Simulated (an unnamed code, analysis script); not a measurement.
# NaFeAs: non-collinear orders, part 2 of 2

Do the moments of NaFeAs prefer to cant? Several patterns are started on spinors.

unnamed code; PBE, PAW set soft_1.

So far. Step 6 (Start: 90 degrees in a plane): It ends antiferromagnetic; the largest site carries 2.35 μB. Step 7 (Start: tetrahedral): It ends non-coplanar compensated; the largest site carries 2.21 μB.

### 8. Start: random 2

Random directions favour no pattern, so the moments can find one that was not thought of.

Contents of input.yaml:

```yaml
crystal:
  lattice:
    - [-3.87676772, -3.87676772, 0.0]
    - [3.87676772, -3.87676772, 0.0]
    - [0.0, 0.0, 7.32216623]
  atoms:
    - { symbol: Na, position: [0.25, 0.25, 0.3571843] }
    - { symbol: Na, position: [0.75, 0.75, 0.3571843] }
    - { symbol: Na, position: [0.25, 0.75, 0.6428157] }
    - { symbol: Na, position: [0.75, 0.25, 0.6428157] }
    - { symbol: Fe, position: [0.5, 0.5, 0.0], spin: 2.28, spin_axis: [0.463532, -0.065763, 0.883636] }
    - { symbol: Fe, position: [0.0, 0.0, 0.0], spin: 2.28, spin_axis: [0.077458, 0.457178, -0.885996] }
    - { symbol: Fe, position: [0.0, 0.5, 0.0], spin: 2.28, spin_axis: [0.350921, 0.498916, 0.792425] }
    - { symbol: Fe, position: [0.5, 0.0, 0.0], spin: 2.28, spin_axis: [0.351027, 0.47461, -0.807171] }
    - { symbol: As, position: [0.25, 0.75, 0.21371917] }
    - { symbol: As, position: [0.75, 0.25, 0.21371917] }
    - { symbol: As, position: [0.25, 0.25, 0.78628083] }
    - { symbol: As, position: [0.75, 0.75, 0.78628083] }
kpoints:
  mp_grid: { grid: [7, 7, 6] }
hamiltonian:
  xc: pbe
  pseudopotentials: { kind: paw, paw: { folder: soft_1 } }
scf:
  occupations: { method: fermi_dirac, width: 0.05 }
  max_iter: 120
  convergence: { dr2_threshold: 1.0e-08 }
  lower_state_search: "off"
basis:
  ecutwfc: 420.0
magnetization:
  noncollinear: true
```

Command:

```
$ dft run input.yaml --threads 2 --pin off --max-ram 5632MiB --backend cpu --events-out ev --progress --plain --runs-dir out
```

Elapsed: 38 min, on 2 threads of Arm Neoverse V1, shared host; peak memory 4.8 GiB.

It ends antiferromagnetic; the largest site carries 2.35 μB.

### 9. Start: collinear ++--

input.yaml, the sections that differ from step 8:

```yaml
crystal:
  lattice:
    - [-3.87676772, -3.87676772, 0.0]
    - [3.87676772, -3.87676772, 0.0]
    - [0.0, 0.0, 7.32216623]
  atoms:
    - { symbol: Na, position: [0.25, 0.25, 0.3571843] }
    - { symbol: Na, position: [0.75, 0.75, 0.3571843] }
    - { symbol: Na, position: [0.25, 0.75, 0.6428157] }
    - { symbol: Na, position: [0.75, 0.25, 0.6428157] }
    - { symbol: Fe, position: [0.5, 0.5, 0.0], spin: 2.28, spin_axis: [0.0, 0.0, 1.0] }
    - { symbol: Fe, position: [0.0, 0.0, 0.0], spin: 2.28, spin_axis: [0.0, 0.0, 1.0] }
    - { symbol: Fe, position: [0.0, 0.5, 0.0], spin: 2.28, spin_axis: [0.0, 0.0, -1.0] }
    - { symbol: Fe, position: [0.5, 0.0, 0.0], spin: 2.28, spin_axis: [0.0, 0.0, -1.0] }
    - { symbol: As, position: [0.25, 0.75, 0.21371917] }
    - { symbol: As, position: [0.75, 0.25, 0.21371917] }
    - { symbol: As, position: [0.25, 0.25, 0.78628083] }
    - { symbol: As, position: [0.75, 0.75, 0.78628083] }
# kpoints, hamiltonian, scf, basis, magnetization: as in step 8
```

The job ended after 6.4 min (2 threads; peak memory 2.9 GiB).

It ends antiferromagnetic; the largest site carries 2.23 μB.

### 10. Other settings

A test of how the program answers to a changed input.

input.yaml: that of step 9 with these lines changed.

```diff
@@ -25,3 +25,3 @@
   occupations: { method: fermi_dirac, width: 0.05 }
-  max_iter: 120
+  max_iter: 60
   convergence: { dr2_threshold: 1.0e-08 }
@@ -32 +32,2 @@
   noncollinear: true
+  spin_locking: { lambda: 2.0 }
```

Command:

```
$ dft run input.yaml --threads 4 --pin off --max-ram 11264MiB --backend cpu --events-out ev --progress --plain --runs-dir out
```

Elapsed: 0.03 s, on 4 threads; peak memory 0.032 GiB.

The run ended with an error.

The program's message: “Error: inconsistent input (magnetization.spin_locking): present but nothing to lock — set lock_magnetization (soft|hard), lock_spins: true, or lock_directions: true”

The change that led to it: magnetization = {"spin_locking": {"lambda": 2.0}}.

### 11. Side runs that gave no result

| changed | outcome |
| --- | --- |
| scf.max_iter | refused or stopped by the program |

### 12. Ranking

The last two columns average e·e over the pairs of the two nearest shells of magnetic atoms: 1 is parallel, −1 opposed.

The states reached:

```
                start               final state  energy (meV/magnetic atom)  net moment (μB/cell)  mean moment (μB)  least moment (μB)  typed angles to the first (deg)  final angles to the first (deg)  triple product of the first three  mean cosine, nearest magnetic neighbours  second shell
                ferro             ferromagnetic                       89.47                 9.141             2.283              2.283                            0 0 0                            0 0 0                                  0                                         1             1
       collinear +-+-         antiferromagnetic                           0                     0             2.355              2.355                        180 0 180                        180 0 180                                  0                                         0            -1
90 degrees in a plane         antiferromagnetic                           0                     0             2.355              2.355                        90 180 90                        180 180 0                                  0                                         0            -1
          tetrahedral  non-coplanar compensated                        37.4                     0             2.205              2.205                      109 109 109                        132 99 99                             0.6772                                     -0.16         -0.67
             random 2         antiferromagnetic                           0                0.0063             2.355              2.355                       141 34 126                        180 0 180                                  0                                         0            -1
       collinear ++--         antiferromagnetic                       49.88                     0             2.231              2.231                        0 180 180                        0 180 180                                  0                                        -1             1
```

### 13. Results

```json
{
 "lowest state found": "antiferromagnetic",
 "mean cosine between nearest magnetic neighbours there": "0.0",
 "net moment of the lowest state": "0 μB a cell",
 "mean moment in the lowest state": "2.35 μB"
}
```

In words: The lowest state found is antiferromagnetic, reached from the start «collinear +-+-», 37.4 meV a magnetic atom under the next one (non-coplanar compensated). 3 of the 6 converged starts end within 0.1 meV of the lowest. 3 starts left the typed angles, so their energies belong to the state reached. Without spin–orbit coupling only the angles between moments count. Only the listed patterns were tried. The 6 spinor runs took 1.6 h of wall time, added up. Energies are free energies at a smearing of 0.05 eV, and with partly filled levels differences shift, at times strongly, as the smearing goes to zero. In doubt: the program's search for lower states was switched off, so a lower magnetic state than those reached may exist.

[Logs and program files are shortened in this print: banners, set-up blocks, solver, clock and traceback lines can be left out without a mark of their own.]

[Logs are printed without paths, hosts, clocks, repeated set-up lines and the standing remarks that a program may print on its own settings, such as how far it seeks lower states.]

[Hosts, paths, dates, database ids (printed as entryN), source tags and the programs' standing remarks are cut or masked in the printed files.]
